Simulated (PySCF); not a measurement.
Computed with PBE-D3(BJ)/def2-TZVP // PBE0-D3(BJ)/def2-SVP run with PySCF 2.14.0. Isolated molecules, 0 K electronic values unless said otherwise. 

Reference species: [Ga(CH3)3(CO)] (neutral, multiplicity 1).

```json
{
 "HOMO–LUMO gap": "3.31 eV",
 "HOMO": "-6.08 eV",
 "S1 oscillator strength": "0.000"
}
```

After one change: the HOMO–LUMO gap rises by 1.36 eV; the HOMO increases by 0.58 eV; the S1 oscillator strength hardly moves.

**Question.** What was changed between the two runs? The new species is one of these.
(A) [Ga(CH3)3(pyridine)]
(B) [Ga(CH3)3(NH3)]
(C) [Ga(CH3)3(S(CH3)2)]
(D) [Ga(CH3)3(NCH)]

**Answer.** B, [Ga(CH3)3(NH3)]
